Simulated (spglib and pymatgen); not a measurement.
# Fe3Sb5(IO3)3 in P-1

Space group P-1 (No. 2); a = 8.146 Å, b = 9.092 Å, c = 12.397 Å, α = 78.95°, β = 85.73°, γ = 70.49°

```csv
atom,site,symmetry,x,y,z
Fe,2i,1,0.2921,0.0106,0.6473
Fe,2i,1,0.0221,0.9631,0.1286
Fe,2i,1,0.6129,0.0945,0.0587
Sb,2i,1,0.1217,0.8154,0.4990
Sb,2i,1,0.2438,0.1657,0.2572
Sb,2i,1,0.5318,0.2102,0.7544
Sb,2i,1,0.1881,0.2704,0.9802
Sb,2i,1,0.7884,0.3213,0.2018
I,2i,1,0.2808,0.6392,0.0755
I,2i,1,0.0980,0.3250,0.6843
I,2i,1,0.4889,0.3048,0.4198
O,2i,1,0.1477,0.0611,0.9826
O,2i,1,0.1402,0.0289,0.5202
O,2i,1,0.7793,0.1050,0.1959
O,2i,1,0.4398,0.1405,0.9054
O,2i,1,0.2147,0.9538,0.2303
O,2i,1,0.5082,0.0258,0.6980
O,2i,1,0.0327,0.2702,0.1352
O,2i,1,0.0699,0.7602,0.6579
O,2i,1,0.3630,0.2016,0.1054
```

Q: Expand the sites to the full conventional cell.

A: 40 atoms, in fractional coordinates:

| atom | x | y | z |
|---|---|---|---|
| Fe | 0.2921 | 0.0106 | 0.6473 |
| Fe | 0.7079 | 0.9894 | 0.3527 |
| Fe | 0.0221 | 0.9631 | 0.1286 |
| Fe | 0.9779 | 0.0369 | 0.8714 |
| Fe | 0.3871 | 0.9055 | 0.9413 |
| Fe | 0.6129 | 0.0945 | 0.0587 |
| Sb | 0.1217 | 0.8154 | 0.4990 |
| Sb | 0.8783 | 0.1846 | 0.5010 |
| Sb | 0.2438 | 0.1657 | 0.2572 |
| Sb | 0.7562 | 0.8343 | 0.7428 |
| Sb | 0.4682 | 0.7898 | 0.2456 |
| Sb | 0.5318 | 0.2102 | 0.7544 |
| Sb | 0.1881 | 0.2704 | 0.9802 |
| Sb | 0.8119 | 0.7296 | 0.0198 |
| Sb | 0.2116 | 0.6787 | 0.7982 |
| Sb | 0.7884 | 0.3213 | 0.2018 |
| I | 0.2808 | 0.6392 | 0.0755 |
| I | 0.7192 | 0.3608 | 0.9245 |
| I | 0.0980 | 0.3250 | 0.6843 |
| I | 0.9020 | 0.6750 | 0.3157 |
| I | 0.4889 | 0.3048 | 0.4198 |
| I | 0.5111 | 0.6952 | 0.5802 |
| O | 0.1477 | 0.0611 | 0.9826 |
| O | 0.8523 | 0.9389 | 0.0174 |
| O | 0.1402 | 0.0289 | 0.5202 |
| O | 0.8598 | 0.9711 | 0.4798 |
| O | 0.2207 | 0.8950 | 0.8041 |
| O | 0.7793 | 0.1050 | 0.1959 |
| O | 0.4398 | 0.1405 | 0.9054 |
| O | 0.5602 | 0.8595 | 0.0946 |
| O | 0.2147 | 0.9538 | 0.2303 |
| O | 0.7853 | 0.0462 | 0.7697 |
| O | 0.4918 | 0.9742 | 0.3020 |
| O | 0.5082 | 0.0258 | 0.6980 |
| O | 0.0327 | 0.2702 | 0.1352 |
| O | 0.9673 | 0.7298 | 0.8648 |
| O | 0.0699 | 0.7602 | 0.6579 |
| O | 0.9301 | 0.2398 | 0.3421 |
| O | 0.3630 | 0.2016 | 0.1054 |
| O | 0.6370 | 0.7984 | 0.8946 |

Structure: Materials Project mp-1199909, relaxed with DFT. Analysis: spglib and pymatgen, 0.01 Å.
